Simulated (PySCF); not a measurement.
Gas-phase reaction: 3 SiHF + Si2H5 + 2 HF ⇌ 5 SiH2F

Energies from PySCF (xtb for GFN2), thermal terms from the rigid-rotor harmonic-oscillator model, ideal gas at 1 bar. † marks an energy on the PBE0/def2-TZVP geometry and frequencies; other levels use their own. Open shells (unrestricted): Si2H5 (multiplicity 2), SiH2F (multiplicity 2); the rest are closed-shell singlets. GFN2 has no spin-polarisation term. B3LYP is the form with VWN-RPA correlation. SiHF, Si2H5, SiH2F: computed as isolated molecules; such fragments, hydroxides, amides, oligomers or adducts are transient or little studied in the gas.

```json
[
 {"level": "B3LYP/def2-TZVP†", "ΔH°(298 K), kJ": "___"},
 {"level": "BLYP/def2-TZVP†", "ΔH°(298 K), kJ": "___"},
 {"level": "GFN2-xTB", "ΔH°(298 K), kJ": "-244"},
 {"level": "M06-2X/def2-TZVP†", "ΔH°(298 K), kJ": "-179"},
 {"level": "PBE0/def2-SVP†", "ΔH°(298 K), kJ": "-160"},
 {"level": "r2SCAN/def2-TZVP†", "ΔH°(298 K), kJ": "___"}
]
```

Problem. What belongs in the gaps?

Solution. 
- B3LYP/def2-TZVP†, ΔH°(298 K), kJ: -165
- BLYP/def2-TZVP†, ΔH°(298 K), kJ: -145
- r2SCAN/def2-TZVP†, ΔH°(298 K), kJ: -250
